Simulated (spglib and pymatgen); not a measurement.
Space group R-3c, hexagonal axes (No. 167); a = b = 12.4344 Å, c = 31.2823 Å, α = β = 90.00°, γ = 120.00°

```tsv
atom	site	symmetry	x	y	z
Al	18e	.2	0.4852	0.4852	0.2500
Bi	12c	3.	0.0000	0.0000	0.1728
Bi	18e	.2	0.1507	0.1507	0.7500
Br	36f	1	0.2537	0.3231	0.0234
Br	36f	1	0.2103	0.0458	0.0938
```

### Question
Which reflections appear in the electron diffraction pattern down [211]?

### Answer
one of each Friedel pair, out to 0.34 1/Å (kinematic intensities, thin crystal, no double diffraction; above 0.5 % of the strongest):

```
hkl      g (1/Å)  d (Å)  I (%)
-------  -------  -----  -----
1 0 -2     0.113  8.870     17
1 -2 0     0.161  6.217    5.4
2 -1 -3    0.187  5.340    0.8
1 1 -3     0.187  5.340    0.8
2 -2 -2    0.196  5.091     53
0 2 -2     0.196  5.091     53
2 0 -4     0.225  4.435    0.9
2 -3 -1    0.248  4.036    5.2
1 -3 1     0.248  4.036    5.2
3 -2 -4    0.277  3.610    0.5
1 2 -4     0.277  3.610    0.5
3 -1 -5    0.293  3.412     13
2 1 -5     0.293  3.412     13
2 -4 0     0.322  3.109    1.1
3 0 -6     0.338  2.957    100
```

The structure is the DFT-relaxed one (GGA, GGA+U or r2SCAN) of Materials Project entry mp-645282. (spglib and pymatgen; tolerance 0.01 Å.)
